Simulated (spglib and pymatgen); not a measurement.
This cell was written in a non-standard basis with a shifted origin.

```
CELL_PARAMETERS angstrom
     -4.55468    -7.88894     0.00000
      0.00000    -5.25929    10.57869
      0.00000     0.00000    31.73607
ATOMIC_POSITIONS crystal
  Eu 0.61993 0.75286 0.73325
  Eu 0.61993 0.75286 0.23325
  Eu 0.61993 0.75286 0.61369
  Eu 0.61993 0.75286 0.11369
  Re 0.82812 0.66647 0.91789
  Re 0.94992 0.21468 0.13724
  Re 0.74173 0.83925 0.42905
  Re 0.41174 0.83925 0.92905
  Re 0.94992 0.30107 0.53969
  Re 0.49813 0.66647 0.41789
  Re 0.28994 0.20465 0.30725
  Re 0.82812 0.21468 0.63724
  Re 0.28994 0.29104 0.70970
  Re 0.49813 0.20465 0.80725
  Re 0.74173 0.30107 0.03969
  Re 0.41174 0.29104 0.20970
  S  0.61993 0.75286 0.51626
  S  0.61993 0.75286 0.01626
  S  0.39482 0.58694 0.61515
  S  0.87000 0.75286 0.17347
  S  0.61993 0.75286 0.83068
  S  0.39482 0.59411 0.50668
  S  0.84504 0.91161 0.34026
  S  0.12007 0.00265 0.92354
  S  0.87000 0.00265 0.42354
  S  0.22890 0.91878 0.73179
  S  0.01096 0.58694 0.11515
  S  0.00379 0.59411 0.00668
  S  0.22890 0.76003 0.22412
  S  0.36986 0.50307 0.42340
  S  0.23607 0.74569 0.12282
  S  0.61993 0.75286 0.33068
  S  0.36986 0.75286 0.67347
  S  0.23607 0.91161 0.84026
  S  0.00379 0.76003 0.72412
  S  0.84504 0.91878 0.23179
  S  0.01096 0.74569 0.62282
  S  0.11979 0.50307 0.92340
```

Task: Determine the space group and list the independent atoms.

Result: Trigonal, point group -3m, Pearson symbol hR38; the primitive cell holds 38 atoms. Sites, in one of the equivalent choices of origin:

Space group R-3c, hexagonal axes (No. 167); a = 9.1094 Å, b = 9.1094 Å, c = 31.7361 Å, α = 90.00°, β = 90.00°, γ = 120.00°

```tsv
atom	site	symmetry	x	y	z
Eu	12c	3.	0.0000	0.0000	0.1902
Re	36f	1	0.1794	0.1506	0.0344
S	36f	1	0.0529	0.3309	0.0303
S	18e	.2	0.6667	0.0833	0.0833
S	12c	3.	0.0000	0.0000	0.0928
```

Coordinates from mp-572604 of the Materials Project (computed, not measured). Analysis: spglib and pymatgen, 0.01 Å.
